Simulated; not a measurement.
**Habitual settings against a tight run: AlSiMo₆ (P1, 8 atoms in the cell)**

Self-consistent single point.

```xyz
8
Lattice="4.9218 0.0000 0.0000 0.0000 4.9218 0.0000 0.0000 0.0000 4.9218" Properties=species:S:1:pos:R:3 pbc="T T T"
Al     2.4556     2.4901     2.4263
Si     0.0253     0.0272     0.0566
Mo    -0.0075     2.4439     3.7033
Mo     0.0090     2.4452     1.2110
Mo     3.7066     0.0234     2.4672
Mo     1.2034    -0.0242     2.4592
Mo     2.4726     3.6940    -0.0181
Mo     2.4395     1.2049    -0.0012
```

Level of theory: PBEsol, PAW files made with PBE (plane waves).

Base settings: basis.ecutwfc = 30.9 Ry; kpoints.mp_grid.grid = 5 5 5; hamiltonian.xc = pbesol; hamiltonian.pseudopotentials = {kind: paw} (the program's default PAW files); scf.occupations.method = fermi_dirac; scf.occupations.width = 0.0037 Ry.

Tight run (finer mesh or higher cutoff; not a proven limit): basis.ecutwfc: 30.9 Ry → 43.4 Ry; kpoints.mp_grid.grid: 5 5 5 → 7 7 7; scf.convergence.dr2_threshold: default (1e-07 eV) → 1e-09 eV. It gave Fermi level (on the code's own zero) 18.76 eV; pressure -4.44 GPa; largest force (vector length) 0.688 eV/Å.

Quick runs, as changes from the base:
- A: the base itself
- B: basis.ecutwfc: 30.9 Ry → 15.4 Ry; kpoints.mp_grid.grid: 5 5 5 → 2 2 2; scf.occupations.width: 0.0037 Ry → 0.0367 Ry; scf.convergence.dr2_threshold: default (1e-07 eV) → 0.001 eV
- C: basis.ecutwfc: 30.9 Ry → 24.6 Ry; kpoints.mp_grid.grid: 5 5 5 → 2 2 2; scf.occupations.width: 0.0037 Ry → 0.0147 Ry
- D: basis.ecutwfc: 30.9 Ry → 18.4 Ry; kpoints.mp_grid.grid: 5 5 5 → 6 6 6; scf.convergence.dr2_threshold: default (1e-07 eV) → 0.0001 eV
- E: basis.ecutwfc: 30.9 Ry → 18.4 Ry; kpoints.mp_grid.grid: 5 5 5 → 1 1 1; kpoints.mp_grid.shift: default → 0.5 0.5 0.5; scf.convergence.dr2_threshold: default (1e-07 eV) → 0.0001 eV

Energies are extrapolated to zero smearing width, which holds to low order in the width alone.

Dashes: time of B, C, E, under 30 s.

The count of work is k-points × plane waves × bands × iterations; it is no time. Core times come from one kind of shared machine and are given to one figure; runs under 30 s give none.

Pressures in the table are the program's without its Pulay estimate, at a fixed set of plane waves; the tight run's value above holds the estimate.

The starting cell comes from a database of computed structures (which also holds hypothetical and non-ambient phases and stackings), without a prior relaxation at this level. Its atoms were displaced at random from the sites of space group no. 200. Spin polarisation is off. In the base run, with a pressure of about -5 GPa the cell is away from its equilibrium volume at this level.

| run | energy less tight (meV/atom) | pressure less tight (GPa) | largest miss in a force vector (eV/Å) | count of work / tight | core time / tight (rough) |
|---|---|---|---|---|---|
| A | -5.1 | -0.19 | 0.046 | 0.17 | 0.3 |
| B | 1604.6 | -75.40 | 0.393 | 0.0073 | – |
| C | 130.1 | 2.20 | 0.492 | 0.018 | – |
| D | 307.9 | -22.72 | 0.102 | 0.12 | 0.2 |
| E | 1505.0 | -5.60 | 2.776 | 0.0016 | – |

Among the runs at the tight run's level, the energy misses run from 5.1 to 1604.6 meV/atom.

Left out of this page: 1 run of the series outside the window shown, repeating another row's setting, or not comparable.

Keys are those of the program.
